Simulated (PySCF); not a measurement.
Series nitrenes, diatomics and small unsaturated species, computed as singlets and as triplets. Gas-phase values, no solvent. One relaxed conformer stands for each flexible species; it need not be the lowest. Strings in code marks are SMILES.

Level of theory: B3LYP-D3(BJ)/def2-TZVP in PySCF. All candidates: neutral, multiplicity 3. B3LYP has the VWN-RPA correlation part, as in Gaussian. 

- highest occupied spin orbital: -3.89 eV
- dipole moment: 1.91 D

Which member has these values?
A) `[F][Al]` (excited triplet)
B) `[C]=C=S` (lower triplet)
C) `[O+]#[Si-]` (excited triplet)
D) `S=S` (lower triplet)

A, `[F][Al]` (excited triplet). The others give `[O+]#[Si-]` (excited triplet): -4.70 eV, 2.61 D; `[C]=C=S` (lower triplet): -7.83 eV, 3.08 D; `S=S` (lower triplet): -6.78 eV, 0.00 D
